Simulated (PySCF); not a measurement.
Gas-phase reaction: 2 InH + NH + 3 F₂ → 2 InF₃ + NH₃

Computed with PySCF and rigid-rotor harmonic-oscillator thermochemistry at 1 bar. † marks an energy on the PBE0/def2-TZVP geometry and frequencies. Open shells (unrestricted): NH (multiplicity 3); the rest are closed-shell singlets. B3LYP is the form with VWN-RPA correlation. In: scalar-relativistic def2 core potential, no spin-orbit coupling. InH: computed as isolated molecules; such fragments, hydroxides, amides, oligomers or adducts are transient or little studied in the gas.

PBE0/def2-SVP† gives ΔH°(298 K) = -2144 kJ.

Problem. What do B3LYP/def2-TZVP†, M06-2X/def2-TZVP†, BLYP/def2-TZVP† give?

Solution. B3LYP/def2-TZVP†: -2183 kJ; M06-2X/def2-TZVP†: -2337 kJ; BLYP/def2-TZVP†: -2120 kJ. For scale, ΔH°(298 K) is -2144 kJ at this level, -2260 kJ at ωB97M-V/def2-TZVP†, and runs from -2368 to -2056 kJ over the 18 levels computed.
